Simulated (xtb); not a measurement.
C$_{3}$H$_{8}$O, charge +1, doublet, at a GFN2-xTB geometry (a state made from the parent by changing its charge; the spin is typed, not shown lowest), atoms displaced at random by about 0.1 Å a coordinate; GFN1-xTB in xtb.

The xtb input:
```
$ xtb mol.xyz --gfn 1 --chrg 1 --uhf 1 --opt vtight --json

# file mol.xyz
12

C     -1.12364777     0.89758459    -0.25039858
C     -0.01416479    -0.14672165    -0.18801161
C      1.50216005     0.18702091     0.05250792
O      0.01268948    -1.31333123     0.48606490
H     -0.92101998     1.78559292    -0.71387440
H     -1.32345138     1.46305137     0.80072833
H     -1.98570189     0.52488239    -0.72545066
H      0.10970740    -0.28726315    -1.12257231
H      1.51691117     0.62708073     0.98468351
H      2.11633546    -0.45962839    -0.24015611
H      1.61396566     1.22607073    -0.67793759
H     -1.07602513    -1.45735338     0.61728798
```

Output, abridged:

```
   ID    Z sym.   atoms
    1    6 C      1-3
    2    8 O      4
    3    1 H      5-12

           -------------------------------------------------
          |                Calculation Setup                |
           -------------------------------------------------

           -------------------------------------------------
          |                 G F N 1 - x T B                 |
           -------------------------------------------------

          ...................................................
          :                      SETUP                      :
          :.................................................:
          :  # basis functions                  32          :
          :  # atomic orbitals                  32          :
          :  # shells                           24          :
          :  # electrons                        25          :
          :  # halogen bonds                     0          :
          :  max. iterations                   250          :
          :  Hamiltonian                  GFN1-xTB          :
          :  restarted?                      false          :
          :  GBSA solvation                  false          :
          :  PC potential                    false          :
          :  electronic temp.          300.0000000     K    :
          :  accuracy                    1.0000000          :
          :  -> integral cutoff          0.2500000E+02      :
          :  -> integral neglect         0.1000000E-07      :
          :  -> SCF convergence          0.1000000E-05 Eh   :
          :  -> wf. convergence          0.2000000E-04 e    :
          :  Broyden damping             0.4000000          :
          :  net charge                          1          :
          :  unpaired electrons                  1          :
          ...................................................

 iter      E             dE          RMSdq      gap      omega  full diag
   1    -14.8502373 -0.148502E+02  0.704E+00    7.54       0.0  T
   2    -14.9042310 -0.539936E-01  0.423E+00    8.33       1.0  T
   3    -14.9041374  0.935467E-04  0.106E+00    8.08       1.0  T
   4    -14.9056720 -0.153458E-02  0.132E-01    8.13       1.0  T
   5    -14.9057507 -0.786966E-04  0.337E-02    8.15       1.0  T
   6    -14.9057593 -0.864691E-05  0.704E-03    8.16       4.1  T
   7    -14.9057596 -0.264561E-06  0.131E-03    8.17      22.1  T
   8    -14.9057596 -0.176690E-07  0.182E-04    8.17     158.4  T
[...]
 * total energy  :   -14.7978248 Eh     change       -0.1425174E-04 Eh
 * total energy  :   -14.7978362 Eh     change       -0.1144413E-04 Eh
 * total energy  :   -14.7978424 Eh     change       -0.6196444E-05 Eh
 * total energy  :   -14.7978459 Eh     change       -0.3488053E-05 Eh
 * total energy  :   -14.7978495 Eh     change       -0.3597585E-05 Eh
 * total energy  :   -14.7978508 Eh     change       -0.1274072E-05 Eh
 * total energy  :   -14.7978519 Eh     change       -0.1164194E-05 Eh
 * total energy  :   -14.7978530 Eh     change       -0.1061367E-05 Eh
 * total energy  :   -14.7978542 Eh     change       -0.1181382E-05 Eh
 * total energy  :   -14.7978547 Eh     change       -0.5372898E-06 Eh
 * total energy  :   -14.7978548 Eh     change       -0.1079001E-06 Eh
 * total energy  :   -14.7978549 Eh     change       -0.7414587E-07 Eh
   *** GEOMETRY OPTIMIZATION CONVERGED AFTER 24 ITERATIONS ***
         :: total energy             -14.797854879762 Eh    ::
[...]
                  HL-Gap            0.3272190 Eh            8.9041 eV
             Fermi-level           -0.6058367 Eh          -16.4857 eV

  Mulliken/CM5 charges         n(s)   n(p)   n(d)
     1C    -0.11447 -0.26147   1.037  3.078  0.000
     2C     0.28979  0.24694   1.043  2.667  0.000
     3C    -0.04340 -0.19150   1.056  2.988  0.000
     4O    -0.42993 -0.64514   1.686  4.744  0.000
     5H     0.09641  0.14910   0.904  0.000  0.000
     6H     0.11843  0.17191   0.882  0.000  0.000
     7H     0.11865  0.17145   0.881  0.000  0.000
     8H     0.20212  0.26708   0.798  0.000  0.000
     9H     0.13460  0.18892   0.865  0.000  0.000
    10H     0.11587  0.17006   0.884  0.000  0.000
    11H     0.09278  0.14523   0.907  0.000  0.000
    12H     0.41916  0.58742   0.581  0.000  0.000

Wiberg/Mayer (AO) data.
largest (>0.10) Wiberg bond orders for each atom

 ---------------------------------------------------------------------------
     #   Z sym  total        # sym  WBO       # sym  WBO       # sym  WBO
 ---------------------------------------------------------------------------
     1   6 C    3.980 --     2 C    1.044     5 H    0.976     7 H    0.924
                             6 H    0.918
     2   6 C    3.845 --     4 O    1.138     1 C    1.044     3 C    0.850
                             8 H    0.759
     3   6 C    3.903 --    11 H    0.982    10 H    0.969     9 H    0.903
                             2 C    0.850
     4   8 O    2.182 --     2 C    1.138    12 H    0.811
     5   1 H    0.990 --     1 C    0.976
     6   1 H    0.985 --     1 C    0.918
     7   1 H    0.985 --     1 C    0.924
     8   1 H    0.939 --     2 C    0.759
     9   1 H    0.982 --     3 C    0.903
    10   1 H    0.987 --     3 C    0.969
    11   1 H    0.991 --     3 C    0.982
    12   1 H    0.830 --     4 O    0.811
 ---------------------------------------------------------------------------

Topologies differ in total number of bonds
Writing topology from bond orders to xtbtopo.mol

 dipole moment from electron density (au)
     X       Y       Z
  -0.4977   0.4463  -0.2218  total (Debye):    1.790

optimized geometry written to: xtbopt.xyz

           -------------------------------------------------
          | TOTAL ENERGY              -14.797854879762 Eh   |
          | GRADIENT NORM               0.000116699930 Eh/α |
          | HOMO-LUMO GAP               8.904083107039 eV   |
           -------------------------------------------------
```
